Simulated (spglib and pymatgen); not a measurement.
NaLuO2 structure problem

```
CELL_PARAMETERS angstrom
      1.64702     0.95090     5.45060
     -1.64702     0.95090     5.45060
      0.00000    -1.90181     5.45060
ATOMIC_POSITIONS crystal
  Na 0.00000 0.00000 0.00000
  Lu 0.50000 0.50000 0.50000
  O  0.23628 0.23628 0.23628
  O  0.76372 0.76372 0.76372
```

Question: Give it as an XYZ file.

Answer: 
```xyz
4
Lattice="1.6470 0.9509 5.4506 -1.6470 0.9509 5.4506 0.0000 -1.9018 5.4506" Properties=species:S:1:pos:R:3 pbc="T T T"
Na     1.6470     0.9509     5.4506
Lu     0.0000     0.0000     8.1759
O      0.0000     0.0000     3.8637
O      0.0000     0.0000    12.4882
```

Structure: Materials Project mp-755311, relaxed with DFT. Worked out with spglib and pymatgen to 0.01 Å.
